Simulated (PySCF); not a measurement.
Gas-phase reaction: Si2O(OH)6 → 2 SiO2 + 3 H2O

Computed with PySCF (xtb for GFN2) and rigid-rotor harmonic-oscillator thermochemistry at 1 bar. † marks an energy on the PBE0/def2-TZVP geometry and frequencies; other levels use their own. CCSD(T) freezes the core. 6-31G* has spherical d functions here. All species are closed-shell singlets. B3LYP is the form with VWN-RPA correlation. No R ln 2 is added for the mirror-image form of Si2O(OH)6. Si2O(OH)6: computed as isolated molecules; such fragments, hydroxides, amides, oligomers or adducts are transient or little studied in the gas. CCSD(T) isn't extrapolated to the basis-set limit. The harmonic model lacks anharmonicity and excited electronic states, which grow with temperature; levels with a mode under 35 cm⁻¹ are left out. Internal rotation in Si2O(OH)6 is treated as a harmonic vibration of one conformer, which makes the entropy rough. Warning, large T1 diagnostic: SiO2 (CCSD(T)/def2-SVP†).

| level | ΔE electronic, kJ | ΔH°(298 K), kJ | ΔS°(298 K), J/K | ΔG°(1600 K), kJ |
|---|---|---|---|---|
| B3LYP/6-31G* | 1192 | 1167 | 590 | 275 |
| B3LYP/def2-TZVP† | 1150 | 1124 | 577 | 257 |
| CCSD(T)/def2-SVP† | 1175 | 1150 | 577 | 282 |
| GFN2-xTB | 629 | 610 | 557 | -217 |
| HF/6-31G* | 1344 | 1320 | 579 | 447 |
| HF/def2-TZVP† | 1345 | 1319 | 577 | 452 |
| M06-2X/def2-TZVP† | 1311 | 1286 | 577 | 418 |
| PBE0/def2-SVP† | 1255 | 1230 | 577 | 363 |
| PBE0/def2-TZVP | 1222 | 1196 | 577 | 329 |
| ωB97M-V/def2-TZVP† | 1247 | 1222 | 577 | 354 |
| ωB97X-V/def2-TZVP† | 1260 | 1234 | 577 | 367 |
ΔH° is lowest at GFN2-xTB and highest at HF/6-31G*. No reference value is set beside these.
